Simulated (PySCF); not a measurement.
Gas-phase reaction: 2 TiCl4.H2O = TiCl2(OH)2 + TiCl4 + 2 H + Cl2

Method: PySCF energies (xtb for GFN2) plus ideal-gas RRHO corrections (1 bar). † marks an energy on the PBE0/def2-TZVP geometry and frequencies; other levels use their own. CCSD(T) freezes the core. Open shells (unrestricted): H (multiplicity 2); the rest are closed-shell singlets. GFN2 has no spin-polarisation term. Adducts (TiCl4.H2O) have no counterpoise correction, and HF, PBE, BLYP, B3LYP and PBE0 lack dispersion. TiCl4.H2O, TiCl2(OH)2: computed as isolated molecules; such fragments, hydroxides, amides, oligomers or adducts are transient or little studied in the gas. CCSD(T) isn't extrapolated to the basis-set limit. Warning, large T1 diagnostic: TiCl4, TiCl2(OH)2, TiCl4.H2O (CCSD(T)/def2-SVP†). Warning, point group unlike the PBE0 one: TiCl2(OH)2 (GFN2-xTB).

r2SCAN/def2-TZVP† gives ΔH°(298 K) = 695 kJ.

What do CCSD(T)/def2-SVP†, ωB97X-V/def2-TZVP†, GFN2-xTB give?

CCSD(T)/def2-SVP†: 712 kJ; ωB97X-V/def2-TZVP†: 677 kJ; GFN2-xTB: 827 kJ. For scale, ΔH°(298 K) is 695 kJ at this level, 692 kJ at ωB97M-V/def2-TZVP†, and runs from 553 to 827 kJ over the 19 levels computed.
